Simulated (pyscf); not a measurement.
PySCF, gas phase, ωB97X-D3(BJ)/def2-SVP geometries.

Task: Estimate the classical barrier height and the reaction energy of H₃C–C(CH₃)(CH₃)–O–B(OH)–OH (SMILES CC(C)(C)OB(O)O) -> HO–B(OH)–OH (SMILES OB(O)O) + H₂C=C(CH₃)–CH₃ (SMILES C=C(C)C) at ωB97M-D3(BJ)/def2-TZVP. The step runs on the singlet surface, breaks C–O, C–H and forms H–O; take the reactant's lowest minimum found as zero.

Result: ΔE‡ = 63.5 kcal/mol, ΔE = +15.9 kcal/mol. Zero-point energy shifts the barrier by -4.7 kcal/mol. It is an elimination, with an imaginary mode of 1539i cm⁻¹. On the product side the descent ends in a complex (not fully relaxed), 5.5 kcal/mol under the separated species and 53.1 kcal/mol under the saddle at ωB97X-D3(BJ)/def2-TZVP. At ωB97X-D3(BJ)/def2-TZVP the barrier from the zero used here is 66.1 kcal/mol. One saddle was located; it need not be the lowest between these sides.
